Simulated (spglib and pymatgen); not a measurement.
Simulated powder pattern, Fe Kα, λ = 1.93735 Å (kinematic, ideal powder, no thermal factors, no anomalous dispersion; the 14 strongest lines at most, above 1 %, up to 2θ = 90°):

```tsv
2θ (°)	I/Imax (%)
19.21	30
21.35	58
22.80	44
24.82	100
28.87	84
29.98	81
31.43	92
37.10	24
39.61	22
41.29	25
42.22	39
53.73	22
54.24	35
63.45	30
```

Problem. Which structure gives this pattern?
A. TaClF8, Pcca (No. 54), a = 9.8018 Å, b = 5.8055 Å, c = 10.4581 Å, α = β = γ = 90.00°
B. NbClF8, Pcca (No. 54), a = 9.8230 Å, b = 5.8667 Å, c = 10.4535 Å, α = β = γ = 90.00°
C. Ba12Cl5F19, P-62m (No. 189), a = b = 14.1483 Å, c = 4.2803 Å, α = β = 90.00°, γ = 120.00°
D. NaTaCl6, P2₁/c (No. 14), a = 6.4610 Å, b = 6.9073 Å, c = 19.2218 Å, α = γ = 90.00°, β = 91.63°

Solution. A, TaClF8, Pcca (No. 54), a = 9.8018 Å, b = 5.8055 Å, c = 10.4581 Å, α = β = γ = 90.00°

Other candidates: Ba12Cl5F19, DFT-relaxed, Materials Project mp-560641; NbClF8, DFT-relaxed, Materials Project mp-649253; NaTaCl6, DFT-relaxed, Materials Project mp-28179.

Structure: Materials Project mp-28185, relaxed with DFT. By spglib and pymatgen, symprec 0.01 Å.
